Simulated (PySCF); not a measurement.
Gas-phase reaction: 4 GeHCl + 2 H → GeCl₄ + 3 GeH₂

Computed with PySCF and rigid-rotor harmonic-oscillator thermochemistry at 1 bar. † marks an energy on the PBE0/def2-TZVP geometry and frequencies. Open shells (unrestricted): H (multiplicity 2); the rest are closed-shell singlets. B3LYP is the form with VWN-RPA correlation. Ge: all electrons, no relativistic terms. GeHCl, GeH₂: computed as isolated molecules; such fragments, hydroxides, amides, oligomers or adducts are transient or little studied in the gas.

B3LYP/def2-TZVP† gives ΔH°(298 K) = -345 kJ.

Q: What do HF/def2-TZVP†, ωB97X-V/def2-TZVP†, BLYP/def2-TZVP† give?

A: HF/def2-TZVP†: -297 kJ; ωB97X-V/def2-TZVP†: -397 kJ; BLYP/def2-TZVP†: -308 kJ. For scale, ΔH°(298 K) is -345 kJ at this level, -381 kJ at ωB97M-V/def2-TZVP†, and runs from -409 to -279 kJ over the 20 levels computed.
